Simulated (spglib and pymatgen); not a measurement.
Space group Pnma (No. 62); a = 7.727 Å, b = 5.780 Å, c = 10.188 Å, α = 90.00°, β = 90.00°, γ = 90.00°

| atom | site | symmetry | x | y | z |
|---|---|---|---|---|---|
| K | 4c | .m. | 0.1593 | 0.2500 | 0.4084 |
| K | 4c | .m. | 0.0136 | 0.7500 | 0.1873 |
| Zn | 4c | .m. | 0.2357 | 0.2500 | 0.0818 |
| H | 8d | 1 | 0.3125 | 0.0180 | 0.1543 |
| H | 4c | .m. | 0.0242 | 0.2500 | 0.0877 |
| H | 4c | .m. | 0.1923 | 0.7500 | 0.4291 |

Task: List the strongest reflections for Fe Kα radiation (λ = 1.93735 Å).

Result: Simulated powder pattern, Fe Kα, λ = 1.93735 Å (kinematic, ideal powder, no thermal factors, no anomalous dispersion; the 30 strongest lines at most, above 1 %, up to 2θ = 90°):

```tsv
2θ (°)	I/Imax (%)	hkl
21.92	7.8	(002)
22.22	9.2	(011)
26.33	18	(102)
26.58	34	(111)
29.04	15	(200)
31.11	11	(201)
32.85	34	(112)
35.10	14	(210)
36.31	8.1	(103)
36.68	36	(202)
36.87	89	(211)
38.64	100	(013)
39.17	70	(020)
44.64	9.3	(203)
44.71	8.5	(004)
49.05	30	(213)
49.85	9.7	(302)
49.99	28	(311)
54.74	23	(222)
60.86	7.3	(223)
64.67	7.4	(304)
65.16	8.2	(322)
69.47	13	(231)
70.62	16	(033)
77.09	10	(206)
78.11	8.0	(233)
78.28	8.9	(324)
78.84	7.3	(331)
81.95	9.3	(511)
84.19	7.6	(040)
```

The structure is the DFT-relaxed one (GGA, GGA+U or r2SCAN) of Materials Project entry mp-695998. Worked out with spglib and pymatgen to 0.01 Å.
